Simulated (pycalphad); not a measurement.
CALPHAD calculation (pycalphad, COST 507 light-alloy database (1999)), 1 atm. No gas phase is included, though pure Mg would boil below 1650 K. The database dates from 1999; later assessments differ in places, in temperatures and in the compounds included. Diffusion is slow at the low end, where real alloys seldom reach equilibrium.

Task: How does the equilibrium phase assembly of Cu-70.3Al-10.7Mg (at.%) change on cooling from 1650 K to 350 K?

Result: 
```json
[
 {"T (K)": "793.8", "phases above": "liquid", "phases below": "ALCU_THETA + liquid"},
 {"T (K)": "792.4", "phases above": "ALCU_THETA + liquid", "phases below": "ALCU_THETA + liquid + SPHASE"},
 {"T (K)": "776.0", "phases above": "ALCU_THETA + liquid + SPHASE", "phases below": "ALCU_THETA + fcc + SPHASE"}
]
```
Changes were sought between steps of 50 K, so a narrower field can be missed.

Database names, with the compositions (at.%) that they take in these runs: SPHASE: Al 50 Cu 25 Mg 25; ALCU_THETA: Al 67 Cu 32.
